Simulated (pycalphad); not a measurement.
CALPHAD calculation (pycalphad, COST 507 light-alloy database (1999)), 1 atm. The database dates from 1999; later assessments differ in places, in temperatures and in the compounds included. Kinetics are ignored, which matters at the lower temperatures.

Molar enthalpy of Al-3.628Zn (wt.%) in equilibrium (SER reference):

```csv
T (K),H (kJ/mol),phases
1100,34.24,liquid
1050,32.65,liquid
1000,31.06,liquid
975,30.27,liquid
950,29.47,liquid
900,17.22,fcc
875,16.40,fcc
850,15.60,fcc
800,14.03,fcc
750,12.51,fcc
700,11.03,fcc
650,9.58,fcc
600,8.16,fcc
550,6.77,fcc
500,5.40,fcc
450,4.07,fcc
400,2.76,fcc
350,1.46,fcc + hcp (Zn)
```

Cooling from 950 K to 900 K, across the freezing range, releases 12.3 kJ/mol, or 445 J/g. The slope is 32 J/(mol K) in the liquid and 33 J/(mol K) just below the solidus, where it includes any heat of precipitation. Liquidus 927 K, solidus 919 K. Changes were sought between steps of 25 K, so a narrower field can be missed.
